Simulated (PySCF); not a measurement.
Gas-phase reaction: NH3 + 2 HCN + CH4 = 3 CH2NH

Computed with PySCF and rigid-rotor harmonic-oscillator thermochemistry at 1 bar. † marks an energy on the PBE0/def2-TZVP geometry and frequencies; other levels use their own. CCSD(T) freezes the core. 6-31G* has spherical d functions here. All species are closed-shell singlets. B3LYP is the form with VWN-RPA correlation. CH2NH: computed as isolated molecules; such fragments, hydroxides, amides, oligomers or adducts are transient or little studied in the gas. CCSD(T) isn't extrapolated to the basis-set limit; its ΔH°(298 K) is 118.7 kJ in def2-SVP and 126.7 kJ in def2-TZVPP. The harmonic model lacks anharmonicity and excited electronic states, which grow with temperature; levels with a mode under 35 cm⁻¹ are left out.

ΔH° and ΔS° at 298 K: B3LYP/6-31G* 89 kJ, -100 J/K; B3LYP/def2-TZVP† 109 kJ, -100 J/K; BLYP/def2-TZVP† 116 kJ, -100 J/K; CCSD(T)/def2-SVP† 119 kJ, -100 J/K; M06-2X/def2-TZVP† 115 kJ, -100 J/K.

**Question.** With the heat capacities included, give log10 K (1 bar) at 500, 800, 1000, 1400, 2500 K from B3LYP/6-31G*, B3LYP/def2-TZVP†, BLYP/def2-TZVP†, CCSD(T)/def2-SVP†, M06-2X/def2-TZVP†.

**Answer.** 
```csv
T (K),B3LYP/6-31G*,B3LYP/def2-TZVP†,BLYP/def2-TZVP†,CCSD(T)/def2-SVP†,M06-2X/def2-TZVP†
500,-14.7,-16.8,-17.5,-17.8,-17.4
800,-11.4,-12.7,-13.2,-13.3,-13.1
1000,-10.3,-11.4,-11.7,-11.9,-11.7
1400,-9.0,-9.8,-10.1,-10.2,-10.1
2500,-7.6,-8.0,-8.2,-8.2,-8.2
```
